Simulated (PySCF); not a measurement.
Gas-phase reaction: 2 Al(CH₃)F₂ + C₄H₂ + 2 F → 2 AlF₃ + 2 C₃H₄ (allene)

Computed with PySCF and rigid-rotor harmonic-oscillator thermochemistry at 1 bar. † marks an energy on the PBE0/def2-TZVP geometry and frequencies; other levels use their own. MP2 freezes the core. 6-31G* has spherical d functions here. Open shells (unrestricted): F (multiplicity 2, electronic degeneracy 6); the rest are closed-shell singlets. Spin-orbit splitting is ignored; it lowers the true energy and changes the entropy of F. B3LYP is the form with VWN-RPA correlation. Methyl groups turn as free rotors in Al(CH₃)F₂. Al(CH₃)F₂: computed as isolated molecules; such fragments, hydroxides, amides, oligomers or adducts are transient or little studied in the gas. MP2 isn't extrapolated to the basis-set limit; its ΔH°(298 K) is -915.5 kJ in def2-SVP and -971.1 kJ in def2-TZVPP. The harmonic model lacks anharmonicity and excited electronic states, which grow with temperature; levels with a mode under 35 cm⁻¹ are left out.

```json
[
 {"level": "B3LYP/6-31G*", "ΔE electronic, kJ": "-962", "ΔH°(298 K), kJ": "-952", "ΔS°(298 K), J/K": "-145", "ΔG°(600 K), kJ": "-862"},
 {"level": "HF/def2-TZVP†", "ΔE electronic, kJ": "-742", "ΔH°(298 K), kJ": "-730", "ΔS°(298 K), J/K": "-148", "ΔG°(600 K), kJ": "-639"},
 {"level": "MP2/def2-SVP†", "ΔE electronic, kJ": "-927", "ΔH°(298 K), kJ": "-916", "ΔS°(298 K), J/K": "-148", "ΔG°(600 K), kJ": "-824"},
 {"level": "PBE0/def2-TZVP", "ΔE electronic, kJ": "-955", "ΔH°(298 K), kJ": "-943", "ΔS°(298 K), J/K": "-148", "ΔG°(600 K), kJ": "-852"},
 {"level": "r2SCAN/def2-TZVP†", "ΔE electronic, kJ": "-976", "ΔH°(298 K), kJ": "-964", "ΔS°(298 K), J/K": "-148", "ΔG°(600 K), kJ": "-873"}
]
```
ΔH° is lowest at r2SCAN/def2-TZVP† and highest at HF/def2-TZVP†. No reference value is set beside these.
